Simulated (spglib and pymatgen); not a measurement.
Space group F-43m (No. 216); a = 8.661 Å, b = 8.661 Å, c = 8.661 Å, α = 90.00°, β = 90.00°, γ = 90.00°

```json
[
 {"atom": "K", "site": "4d", "symmetry": "-43m", "x": "0.7500", "y": "0.7500", "z": "0.7500"},
 {"atom": "Ba", "site": "4c", "symmetry": "-43m", "x": "0.2500", "y": "0.2500", "z": "0.2500"},
 {"atom": "Pr", "site": "4a", "symmetry": "-43m", "x": "0.0000", "y": "0.0000", "z": "0.0000"},
 {"atom": "W", "site": "4b", "symmetry": "-43m", "x": "0.5000", "y": "0.5000", "z": "0.5000"},
 {"atom": "O", "site": "24f", "symmetry": "2.mm", "x": "0.0000", "y": "0.0000", "z": "0.2735"}
]
```

Q: Treat the ions as point charges K +1, Ba +2, Pr +3, W +6, O -2: what are the Madelung potentials and the lattice sum per formula unit?

A: Ewald energy -390.12 eV per KBaPrWO6 (-37641 kJ/mol). Potentials: K (4d) -11.53 V, Ba (4c) -17.34 V, Pr (4a) -30.71 V, W (4b) -59.89 V, O (24f) 23.55 V (zero of potential: the cell average). This is the point-charge term alone, without repulsion, polarisation or covalency.

The structure is the DFT-relaxed one (GGA, GGA+U or r2SCAN) of Materials Project entry mp-1523149. Worked out with spglib and pymatgen to 0.01 Å.
